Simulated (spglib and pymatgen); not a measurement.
Space group P4/nmm, origin choice 1 (No. 129); a = b = 4.2463 Å, c = 9.6661 Å, α = β = γ = 90.00°

```tsv
atom	site	symmetry	x	y	z
La	2c	4mm	0.5000	0.0000	0.1193
Zn	2b	-4m2	0.5000	0.5000	0.5000
Sb	2c	4mm	0.0000	0.5000	0.3198
O	2a	-4m2	0.0000	0.0000	0.0000
```

The cell is strained by +3 % along [001]; perpendicular directions and fractional coordinates are kept.

**Question.** Which space group has the crystal after this change?

**Answer.** Tetragonal, point group 4/mmm (order 16, from 16), Pearson symbol tP8. (No energy is implied.) Sites in one of the equivalent settings:

Space group P4/nmm, origin choice 1 (No. 129); a = 4.2463 Å, b = 4.2463 Å, c = 9.9561 Å, α = 90.00°, β = 90.00°, γ = 90.00°

```json
[
 {"atom": "La", "site": "2c", "symmetry": "4mm", "x": "0.5000", "y": "0.0000", "z": "0.1193"},
 {"atom": "Zn", "site": "2b", "symmetry": "-4m2", "x": "0.5000", "y": "0.5000", "z": "0.5000"},
 {"atom": "Sb", "site": "2c", "symmetry": "4mm", "x": "0.0000", "y": "0.5000", "z": "0.3198"},
 {"atom": "O", "site": "2a", "symmetry": "-4m2", "x": "0.0000", "y": "0.0000", "z": "0.0000"}
]
```

Coordinates from mp-12515 of the Materials Project (computed, not measured). (spglib and pymatgen; tolerance 0.01 Å.)
